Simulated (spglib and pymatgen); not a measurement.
EuSi in Cmcm

Space group Cmcm (No. 63); a = 4.6036 Å, b = 11.0934 Å, c = 3.9465 Å, α = β = γ = 90.00°

```
atom  site  symmetry       x       y       z
----  ----  --------  ------  ------  ------
Eu      4c       m2m  0.0000  0.1418  0.7500
Si      4c       m2m  0.0000  0.5651  0.2500
```

In the conventional cell, repeated periodically, the Eu atom at (0.0000, 0.1418, 0.7500) of the first cell is removed; no atom relaxes.

**Question.** What space group results, and how do the sites split?

**Answer.** Orthorhombic, point group mm2 (order 4, from 8), Pearson symbol oP7. Sites in one of the equivalent settings:

Space group Pmm2 (No. 25); a = 3.9465 Å, b = 4.6036 Å, c = 11.0934 Å, α = β = γ = 90.00°

```
atom  site  symmetry       x       y       z
----  ----  --------  ------  ------  ------
Eu      1b       mm2  0.0000  0.5000  0.3582
Si      1b       mm2  0.0000  0.5000  0.0651
Si      1c       mm2  0.5000  0.0000  0.4349
Eu      1a       mm2  0.0000  0.0000  0.8582
Eu      1d       mm2  0.5000  0.5000  0.6418
Si      1a       mm2  0.0000  0.0000  0.5651
Si      1d       mm2  0.5000  0.5000  0.9349
```

The structure is the DFT-relaxed one (GGA, GGA+U or r2SCAN) of Materials Project entry mp-21279. Worked out with spglib and pymatgen to 0.01 Å.
